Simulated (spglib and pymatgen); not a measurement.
Space group Cmmm (No. 65); a = 7.680 Å, b = 8.643 Å, c = 3.472 Å, α = β = γ = 90.00°

| atom | site | symmetry | x | y | z |
|---|---|---|---|---|---|
| Dy | 4i | m2m | 0.0000 | 0.2765 | 0.0000 |
| Ni | 2d | mmm | 0.5000 | 0.5000 | 0.5000 |
| Ni | 4g | 2mm | 0.2260 | 0.0000 | 0.0000 |
| B | 8q | ..m | 0.2348 | 0.1500 | 0.5000 |
| B | 4h | 2mm | 0.1135 | 0.5000 | 0.5000 |

**Question.** Expand the sites to the full conventional cell.

**Answer.** 22 atoms, in fractional coordinates:

```csv
atom,x,y,z
Dy,0.0000,0.2765,0.0000
Dy,0.0000,0.7235,0.0000
Dy,0.5000,0.2235,0.0000
Dy,0.5000,0.7765,0.0000
Ni,0.0000,0.0000,0.5000
Ni,0.5000,0.5000,0.5000
Ni,0.2260,0.0000,0.0000
Ni,0.2740,0.5000,0.0000
Ni,0.7260,0.5000,0.0000
Ni,0.7740,0.0000,0.0000
B,0.2348,0.1500,0.5000
B,0.2348,0.8500,0.5000
B,0.2652,0.3500,0.5000
B,0.2652,0.6500,0.5000
B,0.7348,0.3500,0.5000
B,0.7348,0.6500,0.5000
B,0.7652,0.1500,0.5000
B,0.7652,0.8500,0.5000
B,0.1135,0.5000,0.5000
B,0.3865,0.0000,0.5000
B,0.6135,0.0000,0.5000
B,0.8865,0.5000,0.5000
```

Coordinates from mp-1103438 of the Materials Project (computed, not measured). Worked out with spglib and pymatgen to 0.01 Å.
